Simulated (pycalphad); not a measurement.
## Phase fractions of W-11.78Al (wt.%)

All values are pycalphad results on the COST 507 light-alloy database (1999) (1 atm), not direct measurements. No gas phase is included, though pure Al would boil below 3050 K. The data set is of 1999 and partly superseded. Amounts are mole fractions of atoms. Kinetics are ignored, which matters at the lower temperatures.

```csv
T (K),liquid,bcc,AL2W,AL7W3,AL4W
3050,0.842,0.158,-,-,-
2950,0.795,0.205,-,-,-
2850,0.758,0.242,-,-,-
2750,0.728,0.272,-,-,-
2650,0.702,0.298,-,-,-
2550,0.680,0.320,-,-,-
2450,0.660,0.340,-,-,-
2350,0.642,0.358,-,-,-
2250,0.626,0.374,-,-,-
2150,0.610,0.390,-,-,-
2050,___,___,-,-,-
1950,0.578,0.422,-,-,-
1850,-,0.339,0.661,-,-
1750,-,0.348,0.652,-,-
1650,-,0.361,0.639,-,-
1550,-,0.502,-,-,0.498
1450,-,0.489,-,-,0.511
1350,-,___,-,-,___
1250,-,0.468,-,-,0.532
1150,-,0.459,-,-,0.541
1050,-,0.452,-,-,0.548
950,-,0.444,-,-,0.556
850,-,0.437,-,-,0.563
750,-,0.431,-,-,0.569
650,-,0.425,-,-,0.575
550,-,0.419,-,-,0.581
```

Problem. Fill in the missing entries.

Solution. 
- 2050, liquid: 0.594
- 2050, bcc: 0.406
- 1350, bcc: 0.478
- 1350, AL4W: 0.522

Database names, with the compositions (at.%) that they take in these runs: AL2W: Al 67 W 33; AL7W3: Al 70 W 30; AL4W: Al 80 W 20.
